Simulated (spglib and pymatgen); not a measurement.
```cif
data_Ge6Pr2Rh2
_chemical_formula_sum 'Pr2 Ge6 Rh2'
_space_group_name_H-M_alt 'I4mm'
_space_group_IT_number 107
_space_group_name_Hall 'I 4 -2'
_cell_length_a 4.41524
_cell_length_b 4.41524
_cell_length_c 10.05126
_cell_angle_alpha 90.000
_cell_angle_beta 90.000
_cell_angle_gamma 90.000
loop_
_atom_site_label
_atom_site_type_symbol
_atom_site_symmetry_multiplicity
_atom_site_Wyckoff_symbol
_atom_site_fract_x
_atom_site_fract_y
_atom_site_fract_z
_atom_site_occupancy
Pr1 Pr 2 a 0.00000 0.00000 0.00220 1
Ge1 Ge 4 b 0.00000 0.50000 0.23936 1
Ge2 Ge 2 a 0.00000 0.00000 0.58037 1
Rh1 Rh 2 a 0.00000 0.00000 0.34210 1
```

Task: How many optical modes are there at Γ, of which symmetry, and which show in IR and Raman spectra?

Result: Point group 4mm, 5 atoms in the primitive cell, 15 modes. Γ = 4A1 + B1 + 5E. Acoustic: A1 + E. IR active: 3A1 + 4E. Raman active: 3A1 + B1 + 4E. Silent: none. (Labels as in phonopy's character tables, standard setting.)

Structure: Materials Project mp-13072, relaxed with DFT. Analysis: spglib and pymatgen, 0.01 Å.
